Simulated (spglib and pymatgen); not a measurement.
**La$_{2}$Ni$_{7}$: a form to analyse**

An unreduced description of a crystal follows.

```cif
data_La4Ni14
_chemical_formula_sum 'La4 Ni14'
_space_group_name_H-M_alt 'P 1'
_space_group_IT_number 1
_cell_length_a 5.01598
_cell_length_b 36.97624
_cell_length_c 12.66106
_cell_angle_alpha 166.778
_cell_angle_beta 101.425
_cell_angle_gamma 90.000
loop_
_space_group_symop_operation_xyz
  'x, y, z'
loop_
_atom_site_label
_atom_site_type_symbol
_atom_site_fract_x
_atom_site_fract_y
_atom_site_fract_z
_atom_site_occupancy
La1 La 0.76746 0.66158 0.55069 1
La2 La 0.76746 0.56529 0.55069 1
La3 La 0.76746 0.76275 0.55069 1
La4 La 0.76746 0.85904 0.55069 1
Ni1 Ni 0.26913 0.10421 0.05236 1
Ni2 Ni 0.76746 0.09981 0.55069 1
Ni3 Ni 0.76746 0.43369 0.55069 1
Ni4 Ni 0.76746 0.99064 0.55069 1
Ni5 Ni 0.26746 0.21216 0.05069 1
Ni6 Ni 0.76746 0.21216 0.55069 1
Ni7 Ni 0.26578 0.32011 0.04901 1
Ni8 Ni 0.76746 0.21216 0.05069 1
Ni9 Ni 0.76746 0.32011 0.04901 1
Ni10 Ni 0.26913 0.82178 0.55403 1
Ni11 Ni 0.76746 0.10421 0.05236 1
Ni12 Ni 0.76746 0.32451 0.55069 1
Ni13 Ni 0.26746 0.71216 0.55069 1
Ni14 Ni 0.26578 0.60254 0.54734 1
```

**Question.** What is the symmetry of this crystal? Give space group, standard cell and sites.

**Answer.** Trigonal, point group -3m, Pearson symbol hR18; the primitive cell holds 18 atoms. Sites, in one of the equivalent choices of origin:

Space group R-3m, hexagonal axes (No. 166); a = 5.016 Å, b = 5.016 Å, c = 36.976 Å, α = 90.00°, β = 90.00°, γ = 120.00°

```
atom  site  symmetry       x       y       z
----  ----  --------  ------  ------  ------
La      6c        3m  0.0000  0.0000  0.0506
La      6c        3m  0.0000  0.0000  0.1469
Ni      3b       -3m  0.0000  0.0000  0.5000
Ni      6c        3m  0.0000  0.0000  0.2785
Ni      6c        3m  0.0000  0.0000  0.3876
Ni      9e      .2/m  0.0000  0.5000  0.0000
Ni     18h        .m  0.0011  0.5006  0.1085
```

Coordinates from mp-1188908 of the Materials Project (computed, not measured). Analysis: spglib and pymatgen, 0.01 Å.
